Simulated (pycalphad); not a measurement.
Source of the numbers: pycalphad with the COST 507 light-alloy database (1999); pressure 1 atm. These are 1990s assessments: newer ones move some temperatures and phases. Phase fractions are per mole of atoms.

Task: Give the equilibrium state of Al-1.17Sn-1.99Zn (at.%) at 227 °C.

Result: 
```
T = 500.00 K, P = 101325 Pa, N = 1 mol of atoms
G = -16010 J/mol, H = 5566 J/mol, S = 43.15 J/(mol K)  (SER reference)
chemical potentials (J/mol): Al -15656, Sn -27395, Zn -26576
phase             fraction      x(Al)      x(Sn)      x(Zn)
FCC_A1              0.9875     0.9805   3.77e-05     0.0195
LIQUID              0.0125     0.0179     0.9302     0.0518
```

Task: Give the equilibrium state of Al-1.17Sn-1.99Zn (at.%) at 177 °C.

Result: fcc, fraction 0.988, with <0.01 Sn, 2.0 Zn at.%; bct (Sn), fraction 0.012, with 99.22 Sn, 0.28 Zn at.%.

FCC_A1 is fcc.
